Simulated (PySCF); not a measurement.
Gas-phase reaction: 2 GaF + 4 F → Ga₂F₆

Method: PySCF energies plus ideal-gas RRHO corrections (1 bar). † marks an energy on the PBE0/def2-TZVP geometry and frequencies; other levels use their own. Open shells (unrestricted): F (multiplicity 2, electronic degeneracy 6); the rest are closed-shell singlets. Spin-orbit splitting is ignored; it lowers the true energy and changes the entropy of F. Ga: all electrons, no relativistic terms. Ga₂F₆: computed as isolated molecules; such fragments, hydroxides, amides, oligomers or adducts are transient or little studied in the gas. The harmonic model lacks anharmonicity and excited electronic states, which grow with temperature; levels with a mode under 35 cm⁻¹ are left out. Soft modes under 120 cm⁻¹ make the harmonic entropy rough for Ga₂F₆.

ΔH° and ΔS° at 298 K: HF/def2-TZVP† -1296 kJ, -669 J/K; PBE/def2-SVP -1865 kJ, -665 J/K; PBE0/def2-QZVP† -1748 kJ, -669 J/K; LDA/def2-TZVP† -2136 kJ, -669 J/K; ωB97M-V/def2-TZVP† -1774 kJ, -669 J/K.

Problem. With the heat capacities included, give log10 K (1 bar) at 500, 800, 1200, 1600, 2000 K from HF/def2-TZVP†, PBE/def2-SVP, PBE0/def2-QZVP†, LDA/def2-TZVP†, ωB97M-V/def2-TZVP†.

Solution. 
| T (K) | HF/def2-TZVP† | PBE/def2-SVP | PBE0/def2-QZVP† | LDA/def2-TZVP† | ωB97M-V/def2-TZVP† |
|---|---|---|---|---|---|
| 500 | 100.5 | 160.1 | 147.6 | 188.2 | 150.4 |
| 800 | 49.8 | 87.2 | 79.3 | 104.6 | 81.0 |
| 1200 | 21.8 | 46.8 | 41.5 | 58.4 | 42.6 |
| 1600 | 7.9 | 26.8 | 22.7 | 35.3 | 23.5 |
| 2000 | -0.4 | 14.8 | 11.4 | 21.6 | 12.1 |
